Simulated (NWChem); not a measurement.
Isomers of C₃H₃F₃, each optimised at B3LYP/6-31G* with NWChem, gas phase unless a solvent is named. Flexible species stand in one conformer each, which need not be the lowest. Pople sets run with spherical d functions.

A: F/C=C\C(F)F
B: C(C(=C)F)(F)F
C: C(F)(F)=C(F)C
D: C=CC(F)(F)F

### Question
Rank them by dipole (D), B3LYP/6-31G*, lowest first.

### Answer
B (1.44), C (1.71), A (2.12), D (2.18)
